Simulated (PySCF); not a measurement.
Ligands exchanged one at a time, Ge Br-OCH3. Isolated molecules, 0 K electronic values unless said otherwise. One relaxed conformer stands for each flexible species; it need not be the lowest. Strings in code marks are SMILES.

The S1 excitation (TDA) from two functionals at the same geometries (PBE0-D3(BJ)/def2-SVP), both in PySCF: PBE-D3(BJ)/def2-TZVP and PBE0-D3(BJ)/def2-TZVP. Excitations are Tamm–Dancoff values on a coarser integration grid. The basis has no diffuse functions, so Rydberg states are missing or too high.

```tsv
species	PBE-D3(BJ)/def2-TZVP (eV)	PBE0-D3(BJ)/def2-TZVP (eV)
0 of 4 Br replaced by OCH3 (`[Ge]([Br])([Br])([Br])[Br]`)	3.90	4.65
1 of 4 Br replaced by OCH3 (`[Br][Ge]([Br])([O]C)[Br]` (C–O–Ge–Br torsion 60°))	4.13	5.06
2 of 4 Br replaced by OCH3 (`C[O][Ge]([Br])([Br])[O]C` (C–O–Ge–Br torsion -179°, Br–Ge–O–C torsion 63°))	4.62	5.61
3 of 4 Br replaced by OCH3 (`C[O][Ge]([O]C)([Br])[O]C`)	5.29	6.34
4 of 4 Br replaced by OCH3 (`[O](C)[Ge]([O]C)([O]C)[O]C`)	5.77	6.89
```

Over these rows, drawn at random from the members with no instability flagged (it was tested for open shells, ions and some series alone), PBE minus PBE0-D3(BJ): mean -0.97 eV, from -1.12 eV to -0.74 eV.
